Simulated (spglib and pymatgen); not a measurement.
**Sm3(GaNi3)2 in Im-3m**

Space group Im-3m (No. 229); a = b = c = 8.9231 Å, α = β = γ = 90.00°

```json
[
 {"atom": "Sm", "site": "12e", "symmetry": "4m.m", "x": "0.0000", "y": "0.0000", "z": "0.2921"},
 {"atom": "Ga", "site": "8c", "symmetry": ".-3m", "x": "0.2500", "y": "0.2500", "z": "0.2500"},
 {"atom": "Ni", "site": "24h", "symmetry": "m.m2", "x": "0.0000", "y": "0.3352", "z": "0.3352"}
]
```

Problem. Expand the sites to the full conventional cell.

Solution. 44 atoms, in fractional coordinates:

```
atom       x       y       z
----  ------  ------  ------
Sm    0.0000  0.0000  0.2921
Sm    0.0000  0.0000  0.7079
Sm    0.0000  0.2921  0.0000
Sm    0.0000  0.7079  0.0000
Sm    0.2079  0.5000  0.5000
Sm    0.2921  0.0000  0.0000
Sm    0.5000  0.2079  0.5000
Sm    0.5000  0.5000  0.2079
Sm    0.5000  0.5000  0.7921
Sm    0.5000  0.7921  0.5000
Sm    0.7079  0.0000  0.0000
Sm    0.7921  0.5000  0.5000
Ga    0.2500  0.2500  0.2500
Ga    0.2500  0.2500  0.7500
Ga    0.2500  0.7500  0.2500
Ga    0.2500  0.7500  0.7500
Ga    0.7500  0.2500  0.2500
Ga    0.7500  0.2500  0.7500
Ga    0.7500  0.7500  0.2500
Ga    0.7500  0.7500  0.7500
Ni    0.0000  0.3352  0.3352
Ni    0.0000  0.3352  0.6648
Ni    0.0000  0.6648  0.3352
Ni    0.0000  0.6648  0.6648
Ni    0.1648  0.1648  0.5000
Ni    0.1648  0.5000  0.1648
Ni    0.1648  0.5000  0.8352
Ni    0.1648  0.8352  0.5000
Ni    0.3352  0.0000  0.3352
Ni    0.3352  0.0000  0.6648
Ni    0.3352  0.3352  0.0000
Ni    0.3352  0.6648  0.0000
Ni    0.5000  0.1648  0.1648
Ni    0.5000  0.1648  0.8352
Ni    0.5000  0.8352  0.1648
Ni    0.5000  0.8352  0.8352
Ni    0.6648  0.0000  0.3352
Ni    0.6648  0.0000  0.6648
Ni    0.6648  0.3352  0.0000
Ni    0.6648  0.6648  0.0000
Ni    0.8352  0.1648  0.5000
Ni    0.8352  0.5000  0.1648
Ni    0.8352  0.5000  0.8352
Ni    0.8352  0.8352  0.5000
```

Structure: Materials Project mp-504614, relaxed with DFT. (spglib and pymatgen; tolerance 0.01 Å.)
